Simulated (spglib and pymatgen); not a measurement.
Simulated powder pattern, Cu Kα, λ = 1.54184 Å (kinematic, ideal powder, no thermal factors, no anomalous dispersion; the 14 strongest lines at most, above 1 %, up to 2θ = 90°):

| 2θ (°) | I/Imax (%) |
|---|---|
| 16.03 | 26 |
| 20.57 | 19 |
| 23.61 | 17 |
| 25.23 | 54 |
| 27.56 | 70 |
| 28.55 | 35 |
| 28.74 | 20 |
| 28.84 | 80 |
| 29.06 | 33 |
| 31.58 | 100 |
| 33.75 | 32 |
| 39.06 | 64 |
| 48.31 | 20 |
| 57.62 | 18 |

**Question.** Pick the candidate that matches the pattern.
A. FePO4, P6₄22 (No. 181), a = b = 5.3138 Å, c = 11.7111 Å, α = β = 90.00°, γ = 120.00°
B. Ta2CrO6, P4₂/mnm (No. 136), a = b = 4.6986 Å, c = 9.1297 Å, α = β = γ = 90.00°
C. Cr3(PO4)2, P2₁/c (No. 14), a = 4.7263 Å, b = 10.6223 Å, c = 7.9122 Å, α = γ = 90.00°, β = 125.10°
D. BPO4, P3₁21 (No. 152), a = b = 4.4610 Å, c = 9.9120 Å, α = β = 90.00°, γ = 120.00°

**Answer.** C, Cr3(PO4)2, P2₁/c (No. 14), a = 4.7263 Å, b = 10.6223 Å, c = 7.9122 Å, α = γ = 90.00°, β = 125.10°

Other candidates: Ta2CrO6, DFT-relaxed, Materials Project mp-21512; BPO4, DFT-relaxed, Materials Project mp-11653; FePO4, DFT-relaxed, Materials Project mp-19752.

Coordinates from mp-1236914 of the Materials Project (computed, not measured). Analysis: spglib and pymatgen, 0.01 Å.
